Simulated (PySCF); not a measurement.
**From computed data to an observable: oscillator strength and radiative lifetime**

C2H3ClO2Si, SMILES C1=CO[SiH](Cl)O1.

Geometry: PBE0-D3(BJ)/def2-SVP. The structure was generated by enumeration, and PubChem lists no compound with its InChIKey, so it may never have been made.

TDA-LC-ωPBE/def2-SVPD run with PySCF puts the first singlet state with f over 0.02 at 7.18 eV (vertical), with the transition dipole (0.000, 0.000, 1.088) in atomic units.

### Question
Find the oscillator strength, the wavelength and the radiative lifetime that this transition would have in vacuum if emission retraced absorption.

### Answer

|μ|² = 1.1837 au, so |μ| = 2.77 D. ΔE = 7.18/27.211 = 0.2639 hartree. f = (2/3) ΔE |μ|² = 0.208 (the program prints 0.208).
λ = 1239.84/7.18 = 173 nm; ν = 57911 cm⁻¹.
Einstein's coefficient A = 0.6670 ν² f s⁻¹ (ν in cm⁻¹) = 4.7e8 s⁻¹, so τ = 1/A = 2.1 ns. This state is S3; the lower singlets have f = 0.005, 0.000. The figure is the radiative limit of this one transition; relaxation, internal conversion, crossing to triplets and a medium change what is measured.
